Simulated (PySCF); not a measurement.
Au(CNMe) (C2H3AuN), SMILES C[N+]#[C-]->[Au+], charge +1, multiplicity 1.

Geometry optimised at r2SCAN-D4/def2-SVP. The spin state was assumed, not searched. The isomer is the one that the SMILES or the coordinates give; other isomers of the formula were not compared. The def2 effective core potentials stand for the cores of Au; spin–orbit coupling is left out.

Level of theory: TDDFT-PBE0/def2-SVPD (PySCF).

Vertical excitations; the highest root listed may be one member of a degenerate set. Gas-phase values at a fixed geometry. State labels are in the subgroup Cs.

```csv
state,symmetry,energy (eV),λ (nm),f,main pairs
S1,A',4.22,294,0.034,HOMO→LUMO 100 %
S2,A",4.69,264,0.000,HOMO−3→LUMO (degenerate set)
S3,A',4.69,264,0.000,HOMO−4→LUMO (degenerate set)
S4,A",5.13,241,0.005,HOMO−1→LUMO (degenerate set)
S5,A',5.13,241,0.005,HOMO−2→LUMO (degenerate set)
S6,A",6.49,191,0.054,HOMO→LUMO+1 (degenerate set)
S7,A',6.49,191,0.054,HOMO→LUMO+2 (degenerate set)
S8,A",6.80,182,0.000,"HOMO−1→LUMO+2 48 %, HOMO−2→LUMO+1 48 %"
S9,A",6.93,179,0.007,HOMO−5→LUMO (degenerate set)
S10,A',6.93,179,0.007,HOMO−6→LUMO (degenerate set)
T1,A',3.37,367,0,HOMO→LUMO 99 %
T2,A",4.33,286,0,HOMO−3→LUMO (degenerate set)
T3,A',4.33,286,0,HOMO−4→LUMO (degenerate set)
T4,A",4.51,275,0,"HOMO−1→LUMO 81 %, HOMO−5→LUMO 18 %"
```
Triplets are in the Tamm–Dancoff approximation, which puts them higher than full response would, so one can lie above its singlet here.
